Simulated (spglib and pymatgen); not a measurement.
**ErAsPd: one structure**

The cell below is in an arbitrary setting: basis, origin, orientation and order of atoms are not standard.

```yaml
crystal:
  lattice:
    - [0.00000, 4.07650, 7.88229]
    - [6.99846, 0.00000, 0.00000]
    - [-6.99846, 0.00000, -7.88229]
  atoms:
    - { symbol: As, position: [0.30745, 0.32017, 0.77256] }
    - { symbol: As, position: [0.30745, 0.56157, 0.51396] }
    - { symbol: As, position: [0.80745, 0.57129, 0.51396] }
    - { symbol: As, position: [0.80745, 0.32989, 0.77256] }
    - { symbol: Er, position: [0.30745, 0.03673, 0.20126] }
    - { symbol: Er, position: [0.30745, 0.42073, 0.08526] }
    - { symbol: Er, position: [0.80745, 0.85473, 0.08526] }
    - { symbol: Er, position: [0.80745, 0.47073, 0.20126] }
    - { symbol: Pd, position: [0.30745, 0.77538, 0.83000] }
    - { symbol: Pd, position: [0.80745, 0.11608, 0.45652] }
    - { symbol: Pd, position: [0.80745, 0.98956, 0.83000] }
    - { symbol: Pd, position: [0.30745, 0.90190, 0.45652] }
```

**Question.** What is the symmetry of this crystal? Give space group, standard cell and sites.

**Answer.** Orthorhombic, point group mmm, Pearson symbol oP12; the primitive cell holds 12 atoms. Sites, in one of the equivalent choices of origin:

Space group Pnma (No. 62); a = 6.9985 Å, b = 4.0765 Å, c = 7.8823 Å, α = 90.00°, β = 90.00°, γ = 90.00°

| atom | site | symmetry | x | y | z |
|---|---|---|---|---|---|
| Er | 4c | .m. | 0.0330 | 0.2500 | 0.3080 |
| As | 4c | .m. | 0.2451 | 0.2500 | 0.6207 |
| Pd | 4c | .m. | 0.1429 | 0.2500 | 0.9367 |

Structure: Materials Project mp-13271, relaxed with DFT. Worked out with spglib and pymatgen to 0.01 Å.
